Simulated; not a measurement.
Subject: the energy of cell A over Al2O3 (corundum). Reaction: 24 Al2O3 (corundum) → cell A. Negative: the products are lower in energy. The value is per atom of the right-hand side.

Cell A: an amorphous model of composition Al48O72, 3.15 g/cm³, volume and shape relaxed; spin state with PBE: run without spin, k-point mesh 3×3×3.
```yaml
crystal:
  lattice:
    - [11.02138, -0.08759, 0.06448]
    - [-0.08762, 10.76217, 0.05217]
    - [0.06436, 0.05190, 10.86002]
  atoms:
    - { symbol: O, position: [0.58740, 0.74846, 0.85401] }
    - { symbol: O, position: [0.15700, 0.05900, 0.16794] }
    - { symbol: O, position: [0.05780, 0.29756, 0.35706] }
    - { symbol: O, position: [0.46290, 0.50730, 0.87818] }
    - { symbol: O, position: [0.94745, 0.44597, 0.91494] }
    - { symbol: Al, position: [0.74721, 0.61167, 0.66030] }
    - { symbol: Al, position: [0.61904, 0.48627, 0.45057] }
    - { symbol: O, position: [0.64291, 0.95541, 0.46322] }
    - { symbol: O, position: [0.75232, 0.78238, 0.66418] }
    - { symbol: Al, position: [0.17373, 0.83998, 0.15390] }
    - { symbol: O, position: [0.57998, 0.50522, 0.29162] }
    - { symbol: O, position: [0.47382, 0.51086, 0.51739] }
    - { symbol: Al, position: [0.40077, 0.22897, 0.82010] }
    - { symbol: O, position: [0.10289, 0.01143, 0.78343] }
    - { symbol: Al, position: [0.13783, 0.18233, 0.75054] }
    - { symbol: O, position: [0.98423, 0.03853, 0.36480] }
    - { symbol: Al, position: [0.62788, 0.26806, 0.96676] }
    - { symbol: O, position: [0.53679, 0.16368, 0.88083] }
    - { symbol: O, position: [0.37919, 0.12572, 0.17233] }
    - { symbol: Al, position: [0.48742, 0.23797, 0.23085] }
    - { symbol: Al, position: [0.70790, 0.72291, 0.13531] }
    - { symbol: Al, position: [0.38357, 0.64629, 0.52472] }
    - { symbol: Al, position: [0.92571, 0.17551, 0.97865] }
    - { symbol: Al, position: [0.99118, 0.65478, 0.17881] }
    - { symbol: Al, position: [0.20748, 0.84888, 0.50396] }
    - { symbol: O, position: [0.13900, 0.35706, 0.75696] }
    - { symbol: O, position: [0.12618, 0.15640, 0.58648] }
    - { symbol: O, position: [0.34353, 0.87200, 0.14987] }
    - { symbol: Al, position: [0.76153, 0.18819, 0.19299] }
    - { symbol: O, position: [0.61648, 0.15475, 0.27624] }
    - { symbol: Al, position: [0.99447, 0.91754, 0.69883] }
    - { symbol: O, position: [0.65050, 0.58631, 0.05643] }
    - { symbol: O, position: [0.22749, 0.48610, 0.33157] }
    - { symbol: Al, position: [0.83649, 0.15833, 0.66264] }
    - { symbol: O, position: [0.84873, 0.81513, 0.42420] }
    - { symbol: Al, position: [0.28165, 0.02928, 0.28852] }
    - { symbol: Al, position: [0.94165, 0.37254, 0.25769] }
    - { symbol: O, position: [0.18858, 0.88972, 0.34234] }
    - { symbol: O, position: [0.84569, 0.46350, 0.66576] }
    - { symbol: O, position: [0.02345, 0.48828, 0.17517] }
    - { symbol: Al, position: [0.61852, 0.57589, 0.88416] }
    - { symbol: Al, position: [0.62806, 0.98001, 0.29306] }
    - { symbol: Al, position: [0.22288, 0.93576, 0.87701] }
    - { symbol: Al, position: [0.73171, 0.98874, 0.03346] }
    - { symbol: O, position: [0.92798, 0.01532, 0.02145] }
    - { symbol: Al, position: [0.13104, 0.58261, 0.42189] }
    - { symbol: O, position: [0.40572, 0.66917, 0.34907] }
    - { symbol: O, position: [0.72672, 0.60491, 0.49345] }
    - { symbol: O, position: [0.60531, 0.80921, 0.23313] }
    - { symbol: O, position: [0.05648, 0.86692, 0.55388] }
    - { symbol: Al, position: [0.95323, 0.61883, 0.87542] }
    - { symbol: O, position: [0.55934, 0.32821, 0.10292] }
    - { symbol: Al, position: [0.83454, 0.39030, 0.81436] }
    - { symbol: Al, position: [0.35554, 0.45764, 0.98667] }
    - { symbol: Al, position: [0.96619, 0.85320, 0.99092] }
    - { symbol: O, position: [0.89049, 0.47152, 0.39036] }
    - { symbol: O, position: [0.08913, 0.21936, 0.94705] }
    - { symbol: O, position: [0.01459, 0.68007, 0.36438] }
    - { symbol: O, position: [0.86872, 0.00129, 0.62837] }
    - { symbol: O, position: [0.96501, 0.68758, 0.01994] }
    - { symbol: Al, position: [0.84760, 0.64430, 0.38744] }
    - { symbol: Al, position: [0.46178, 0.48464, 0.70027] }
    - { symbol: O, position: [0.69350, 0.39668, 0.89188] }
    - { symbol: Al, position: [0.00083, 0.86607, 0.38039] }
    - { symbol: O, position: [0.92791, 0.83216, 0.82713] }
    - { symbol: O, position: [0.93400, 0.20394, 0.16141] }
    - { symbol: O, position: [0.46015, 0.77489, 0.58912] }
    - { symbol: O, position: [0.78012, 0.35828, 0.20441] }
    - { symbol: O, position: [0.39692, 0.33814, 0.31757] }
    - { symbol: O, position: [0.20493, 0.31770, 0.15570] }
    - { symbol: Al, position: [0.19055, 0.50939, 0.15109] }
    - { symbol: O, position: [0.88562, 0.22457, 0.80957] }
    - { symbol: O, position: [0.19681, 0.49480, 0.97988] }
    - { symbol: O, position: [0.22641, 0.68775, 0.50348] }
    - { symbol: Al, position: [0.23144, 0.18436, 0.05967] }
    - { symbol: Al, position: [0.22569, 0.30946, 0.31707] }
    - { symbol: O, position: [0.45845, 0.13227, 0.53064] }
    - { symbol: O, position: [0.24825, 0.15481, 0.39301] }
    - { symbol: Al, position: [0.93072, 0.41027, 0.53439] }
    - { symbol: O, position: [0.33454, 0.29477, 0.95226] }
    - { symbol: O, position: [0.33348, 0.83801, 0.82644] }
    - { symbol: O, position: [0.13107, 0.86848, 0.99505] }
    - { symbol: O, position: [0.44364, 0.94973, 0.34905] }
    - { symbol: O, position: [0.91097, 0.24414, 0.54409] }
    - { symbol: Al, position: [0.76740, 0.88987, 0.54122] }
    - { symbol: Al, position: [0.48110, 0.95474, 0.53118] }
    - { symbol: O, position: [0.47319, 0.32049, 0.69949] }
    - { symbol: Al, position: [0.15952, 0.51500, 0.68795] }
    - { symbol: Al, position: [0.29289, 0.12209, 0.55908] }
    - { symbol: Al, position: [0.40921, 0.50818, 0.29312] }
    - { symbol: Al, position: [0.03351, 0.16679, 0.45543] }
    - { symbol: O, position: [0.60856, 0.55110, 0.71304] }
    - { symbol: O, position: [0.36440, 0.52170, 0.13532] }
    - { symbol: O, position: [0.67820, 0.16572, 0.67236] }
    - { symbol: Al, position: [0.09787, 0.38838, 0.91273] }
    - { symbol: Al, position: [0.61595, 0.05870, 0.78268] }
    - { symbol: O, position: [0.75135, 0.17472, 0.01997] }
    - { symbol: O, position: [0.65417, 0.33712, 0.48900] }
    - { symbol: Al, position: [0.65828, 0.45588, 0.16005] }
    - { symbol: O, position: [0.82336, 0.65329, 0.22502] }
    - { symbol: O, position: [0.00277, 0.86246, 0.19945] }
    - { symbol: O, position: [0.57197, 0.99233, 0.07168] }
    - { symbol: O, position: [0.79144, 0.62833, 0.83461] }
    - { symbol: O, position: [0.30382, 0.05612, 0.96102] }
    - { symbol: Al, position: [0.75017, 0.80708, 0.83694] }
    - { symbol: Al, position: [0.47072, 0.81116, 0.75421] }
    - { symbol: O, position: [0.29615, 0.15497, 0.72747] }
    - { symbol: O, position: [0.52711, 0.96018, 0.69896] }
    - { symbol: O, position: [0.77458, 0.01490, 0.20539] }
    - { symbol: Al, position: [0.44506, 0.80371, 0.26647] }
    - { symbol: O, position: [0.07952, 0.48437, 0.54626] }
    - { symbol: O, position: [0.31662, 0.55101, 0.67187] }
    - { symbol: Al, position: [0.56400, 0.24476, 0.58090] }
    - { symbol: Al, position: [0.98707, 0.03992, 0.19300] }
    - { symbol: Al, position: [0.41760, 0.00047, 0.06306] }
    - { symbol: O, position: [0.15968, 0.67636, 0.17353] }
    - { symbol: O, position: [0.77430, 0.82461, 0.02171] }
    - { symbol: O, position: [0.72532, 0.97817, 0.86130] }
    - { symbol: O, position: [0.30914, 0.95751, 0.55738] }
    - { symbol: O, position: [0.06938, 0.61572, 0.76858] }
```

Reference: Al2O3 (corundum, R-3c), 10 atoms in the cell, k-point mesh 8×8×8 on the run's own vectors. Conventional cell: a = b = 4.809 Å, c = 13.125 Å, α = β = 90.00°, γ = 120.00°.

Computed with an electronic-structure code (plane waves, PAW), the program's default PAW set, cutoff 420 eV, 500 eV for r2SCAN. The structures are at rest with PBE; other levels are single points on them. Neutral cells; Fermi-Dirac smearing of at most 0.05 eV in the solids, energies taken to zero width. The lattices are those relaxed with PBE, so at other levels the solids can be strained, which adds to the spread. Larger cells are relaxed from a start prepared with the learned potential CHGNet, on a coarser mesh till forces fall under 0.03 eV/Å, which some starts already meet. A dispersion term (D3(BJ), or D4 for r2SCAN) was computed beside these levels and is taken off wherever the name lacks it. The PAW files were made for PBE and serve at the other functionals too. Space groups of crystals are read within 0.01 Å. Static lattices, no vibrational contributions. Cells are local rest points, mostly with their start's symmetry. Values are for these cell sizes.

Predict the value from r2SCAN.

141 meV/atom, for 24 Al2O3 (corundum) → cell A.

How does the value move with the functional?


```
Functional  value (meV/atom)  less r2SCAN
----------  ----------------  -----------
PBE                      109          -32
```

The levels shown span 32 meV/atom, from PBE (109) to r2SCAN (141).

The program is an electronic-structure code.
